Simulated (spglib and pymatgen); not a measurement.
## Ti₈Al₁₅Rh₇ in Imm2

```cif
data_Al30Rh14Ti16
_chemical_formula_sum 'Ti16 Al30 Rh14'
_space_group_name_H-M_alt 'Imm2'
_space_group_IT_number 44
_space_group_name_Hall 'I 2 -2'
_cell_length_a 8.57863
_cell_length_b 8.61096
_cell_length_c 12.14623
_cell_angle_alpha 90.000
_cell_angle_beta 90.000
_cell_angle_gamma 90.000
loop_
_atom_site_label
_atom_site_type_symbol
_atom_site_symmetry_multiplicity
_atom_site_Wyckoff_symbol
_atom_site_fract_x
_atom_site_fract_y
_atom_site_fract_z
_atom_site_occupancy
Ti1 Ti 8 e 0.21390 0.28750 0.49610 1
Ti2 Ti 2 b 0.00000 0.50000 0.29220 1
Ti3 Ti 2 b 0.50000 0.00000 0.21780 1
Ti4 Ti 4 c 0.24340 0.50000 0.12070 1
Al1 Al 2 b 0.50000 0.00000 0.00440 1
Al2 Al 4 c 0.18890 0.00000 0.84590 1
Al3 Al 4 d 0.00000 0.19720 0.65320 1
Al4 Al 4 c 0.19330 0.00000 0.15440 1
Al5 Al 4 d 0.00000 0.18830 0.34520 1
Al6 Al 4 d 0.50000 0.24230 0.37840 1
Al7 Al 4 c 0.25620 0.00000 0.37830 1
Al8 Al 4 d 0.00000 0.25610 0.12200 1
Rh1 Rh 8 e 0.25000 0.25170 0.25020 1
Rh2 Rh 2 a 0.00000 0.00000 0.50280 1
Rh3 Rh 2 a 0.00000 0.00000 0.00080 1
Rh4 Rh 2 b 0.00000 0.50000 0.00100 1
```

Problem. Do the factor-group analysis of the Γ-point phonons.

Solution. Point group mm2, 30 atoms in the primitive cell, 90 modes. Γ = 28A1 + 14A2 + 24B1 + 24B2. Acoustic: A1 + B1 + B2. IR active: 27A1 + 23B1 + 23B2. Raman active: 27A1 + 14A2 + 23B1 + 23B2. Silent: none. (Labels as in phonopy's character tables, standard setting.)

Problem. State what symmetry allows for the dielectric, piezoelectric and elastic tensors.

Solution. 
| Quantity | Result |
|---|---|
| Point group | mm2 |
| Centre of inversion | no |
| Chiral (Sohncke) group | no |
| Spontaneous polarisation | allowed, components z |
| Dielectric tensor | 3 independent; non-zero ε11, ε22, ε33 |
| Piezoelectric tensor | 5 independent; non-zero d15, d24, d31, d32, d33 |
| Elastic tensor | 9 independent; non-zero C11, C12, C13, C22, C23, C33, C44, C55, C66 |

(Cartesian frame: a along x, b in the xy plane; Voigt indices.)

The structure is the DFT-relaxed one (GGA, GGA+U or r2SCAN) of Materials Project entry mp-1217136. Worked out with spglib and pymatgen to 0.01 Å.
